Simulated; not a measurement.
Input:
A basis named .json is the Basis Set Exchange file of that set.

Input for the program:
```yaml
crystal:
  periodic: [false, false, false]
  atoms:
    - {symbol: Ta, position_ang: [0.00000000, 0.00000000, 0.00000000]}
    - {symbol: H, position_ang: [1.25962295, -0.25206826, 1.16703599]}
    - {symbol: H, position_ang: [-1.24330471, 0.99115504, 0.69567699]}
    - {symbol: H, position_ang: [-0.67284907, -1.53082799, -0.46475929]}
    - {symbol: H, position_ang: [0.65653083, 0.79174121, -1.39795369]}
basis:
  gaussian:
    orbitals: def2-QZVPPD.json
    fitting: {mean_field: def2-universal-jkfit, correlation: def2-QZVPPD-RIFIT.json}
total_charge: 1
magnetization: {spin_polarized: false}
correlation: {method: mp2, electrons: outside_noble_gas}
```

Predict the final energy.

-58.51118 Eh (RI-MP2/def2-QZVPPD). The basis has 216 functions.

The spin state was set by rule; other spins were not relaxed.
